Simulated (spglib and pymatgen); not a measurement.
## Lu₂C: one structure

Lu₂C: trigonal, a = 3.4945 Å, b = 3.4945 Å, c = 17.5130 Å, α = 90.00°, β = 90.00°, γ = 120.00°.

Problem. Give the spacings of the planes (132) and (-1 1 0) and the angle between them.

Solution. d(132) = 0.836 Å, d(-1 1 0) = 3.026 Å, angle between normals 74.0°; both lie in the zone [-1 -1 2].

Problem. Give the spacings of the planes (201) and (0 -2 3) and the angle between them.

Solution. d(201) = 1.508 Å, d(0 -2 3) = 1.465 Å, angle between normals 117.4°; both lie in the zone [1 -3 -2].

Problem. Give the spacings of the planes (203) and (2 -1 1) and the angle between them.

Solution. d(203) = 1.465 Å, d(2 -1 1) = 1.739 Å, angle between normals 30.8°; both lie in the zone [3 4 -2].

The structure is the DFT-relaxed one (GGA, GGA+U or r2SCAN) of Materials Project entry mp-1222310. Worked out with spglib and pymatgen to 0.01 Å.
